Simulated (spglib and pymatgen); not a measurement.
Space group Im-3 (No. 204); a = b = c = 9.3372 Å, α = β = γ = 90.00°

| atom | site | symmetry | x | y | z |
|---|---|---|---|---|---|
| La | 2a | m-3. | 0.0000 | 0.0000 | 0.0000 |
| Sb | 24g | m.. | 0.0000 | 0.1586 | 0.3412 |
| Ru | 8c | .-3. | 0.2500 | 0.2500 | 0.2500 |

### Question
Can this crystal be polar, piezoelectric or chiral, and how many independent tensor components has it?

### Answer
Point group: m-3
Centre of inversion: yes
Chiral (Sohncke) group: no
Spontaneous polarisation: forbidden
Dielectric tensor: 1 independent; non-zero ε11, ε22, ε33
Piezoelectric tensor: all zero
Elastic tensor: 3 independent; non-zero C11, C12, C13, C22, C23, C33, C44, C55, C66

(Cartesian frame: a along x, b in the xy plane; Voigt indices.)

The structure is the DFT-relaxed one (GGA, GGA+U or r2SCAN) of Materials Project entry mp-1188603. Analysis: spglib and pymatgen, 0.01 Å.
